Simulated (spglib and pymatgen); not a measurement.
Space group Immm (No. 71); a = 4.292 Å, b = 5.844 Å, c = 8.777 Å, α = 90.00°, β = 90.00°, γ = 90.00°

| atom | site | symmetry | x | y | z |
|---|---|---|---|---|---|
| Ca | 4j | mm2 | 0.0000 | 0.5000 | 0.2000 |
| Mg | 2a | mmm | 0.0000 | 0.0000 | 0.0000 |
| Pt | 4h | m2m | 0.0000 | 0.2321 | 0.5000 |

All Ca atoms are moved by 0.15 Å along [001], the rest is kept.

**Question.** Which space group has the crystal after this change?

**Answer.** Orthorhombic, point group mm2 (order 4, from 8), Pearson symbol oI10. Geometry alone; nothing is said of energy. Sites in one of the equivalent settings:

Space group Imm2 (No. 44); a = 4.2925 Å, b = 5.8437 Å, c = 8.7774 Å, α = 90.00°, β = 90.00°, γ = 90.00°

| atom | site | symmetry | x | y | z |
|---|---|---|---|---|---|
| Ca | 2b | mm2 | 0.0000 | 0.5000 | 0.2171 |
| Ca | 2b | mm2 | 0.5000 | 0.0000 | 0.3171 |
| Mg | 2a | mm2 | 0.0000 | 0.0000 | 0.0000 |
| Pt | 4d | m.. | 0.0000 | 0.2321 | 0.5000 |

The structure is the DFT-relaxed one (GGA, GGA+U or r2SCAN) of Materials Project entry mp-1068002. By spglib and pymatgen, symprec 0.01 Å.
